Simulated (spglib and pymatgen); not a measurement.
## Rb2W(OF2)2 in C2/m

Space group C2/m (No. 12); a = 10.670 Å, b = 6.140 Å, c = 4.980 Å, α = 90.00°, β = 91.98°, γ = 90.00°

```json
[
 {"atom": "Rb", "site": "4i", "symmetry": "m", "x": "0.1710", "y": "0.5000", "z": "0.3139"},
 {"atom": "W", "site": "2a", "symmetry": "2/m", "x": "0.0000", "y": "0.0000", "z": "0.0000"},
 {"atom": "O", "site": "4i", "symmetry": "m", "x": "0.1450", "y": "0.0000", "z": "0.2132"},
 {"atom": "F", "site": "8j", "symmetry": "1", "x": "0.4268", "y": "0.2692", "z": "0.2210"}
]
```

**Question.** How many optical modes are there at Γ, of which symmetry, and which show in IR and Raman spectra?

**Answer.** Point group 2/m, 9 atoms in the primitive cell, 27 modes. Γ = 7Ag + 5Bg + 6Au + 9Bu. Acoustic: Au + 2Bu. IR active: 5Au + 7Bu. Raman active: 7Ag + 5Bg. Silent: none. (Labels as in phonopy's character tables, standard setting.)

Coordinates from mp-1219649 of the Materials Project (computed, not measured). (spglib and pymatgen; tolerance 0.01 Å.)
